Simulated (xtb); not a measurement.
Harmonic IR lines of one isomer of C5H8, unscaled. Calculation: GFN2-xTB (xtb 6.7.1).

| wavenumber (cm⁻¹) | relative intensity |
|---|---|
| 762 | 6.9 |
| 777 | 4.5 |
| 932 | 3.5 |
| 985 | 17 |
| 1032 | 17 |
| 1077 | 5.0 |
| 1183 | 7.8 |
| 1323 | 28 |
| 1453 | 3.8 |
| 1481 | 4.4 |
| 1903 | 6.2 |
| 2996 | 40 |
| 3011 | 45 |
| 3031 | 29 |
| 3049 | 61 |
| 3062 | 100 |
| 3075 | 77 |

Which structure gives these lines?
A. `CC1(C)C=C1`
B. `CC=C1CC1`
C. `CCC1=CC1`
D. `CC1=CCC1`

B, `CC=C1CC1`
